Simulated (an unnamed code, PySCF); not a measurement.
Potential energy curve for Al2, triplet.

Computed with: UKS-BP86/6-31G* = unrestricted BP86/6-31G*, spherical d in PySCF 2.14.0; UKS-B3LYP/6-311+G** = unrestricted B3LYP/6-311+G**, spherical d in PySCF; UKS-B3LYP/6-31G* = unrestricted B3LYP/6-31G*, spherical d run with PySCF; MRCISD+Q = unnamed code with FIC MRCISD+Q on CASSCF(6,8)/cc-pVTZ, frozen core.

Energies relative to the lowest point of each curve near equilibrium, in kJ/mol; the last columns give the difference from MRCISD+Q:

| R / Å | UKS-BP86/6-31G* | UKS-B3LYP/6-311+G** | UKS-B3LYP/6-31G* | MRCISD+Q | UKS-BP86/6-31G* − MRCISD+Q | UKS-B3LYP/6-311+G** − MRCISD+Q | UKS-B3LYP/6-31G* − MRCISD+Q |
|---|---|---|---|---|---|---|---|
| 2.44 | 1.5 | 13.5 | 14.2 | 4.7 | -3.2 | 8.8 | 9.5 |
| 2.59 | 2.0 | 5.6 | 5.7 | 4.4 | -2.4 | 1.2 | 1.4 |
| 2.64 | 2.5 | 2.6 | 2.7 | 1.7 | 0.8 | 0.9 | 1.0 |
| 2.73 | 0.3 | 0.1 | 0.1 | 0.0 | 0.3 | 0.1 | 0.1 |
| 2.78 | 0.0 | 0.0 | 0.0 | 0.4 | -0.4 | -0.4 | -0.4 |
| 2.91 | 2.5 | 2.8 | 2.9 | 5.0 | -2.5 | -2.3 | -2.1 |
| 3.01 | 6.8 | 7.1 | 7.5 | 11.0 | -4.2 | -3.9 | -3.5 |
| 3.12 | 12.9 | 13.2 | 13.9 | 19.0 | -6.1 | -5.7 | -5.0 |
| 3.35 | 28.2 | 28.6 | 29.9 | 38.0 | -9.7 | -9.3 | -8.0 |
| 3.68 | 51.2 | 52.3 | 54.1 | 64.7 | -13.4 | -12.4 | -10.6 |
| 4.11 | 78.2 | 80.7 | 82.8 | 91.8 | -13.6 | -11.0 | -9.0 |
| 4.46 | 96.4 | 99.9 | 102.0 | 106.4 | -9.9 | -6.5 | -4.4 |
| 4.88 | 114.1 | 112.7 | 114.7 | — | — | — | — |
| 5.43 | 131.2 | 120.0 | 122.0 | — | — | — | — |
| 6.02 | 142.7 | 123.2 | 125.2 | — | — | — | — |
| 6.75 | 147.2 | 124.7 | 126.7 | — | — | — | — |
| 7.41 | 148.2 | 125.2 | 127.2 | — | — | — | — |
| 8.35 | 148.6 | 125.4 | 127.5 | — | — | — | — |

UKS-BP86/6-31G* is furthest from MRCISD+Q at 4.11 (-13.6 kJ/mol, below); its mean absolute difference over the points is 5.6 kJ/mol.

UKS-B3LYP/6-311+G** is furthest from MRCISD+Q at 3.68 (-12.4 kJ/mol, below); its mean absolute difference over the points is 5.2 kJ/mol.

UKS-B3LYP/6-31G* is furthest from MRCISD+Q at 3.68 (-10.6 kJ/mol, below); its mean absolute difference over the points is 4.6 kJ/mol.

A dash means that the run gave no value there, or that the column was ended at a point which the program doubted or which failed a test of continuity chosen for this set; such a test can also cut sound points.

The scan ran from 2.18 to 8.35 Å; beyond the distances shown one of the unrestricted levels run for this scan, shown here or not, changes its spin distribution in one step.
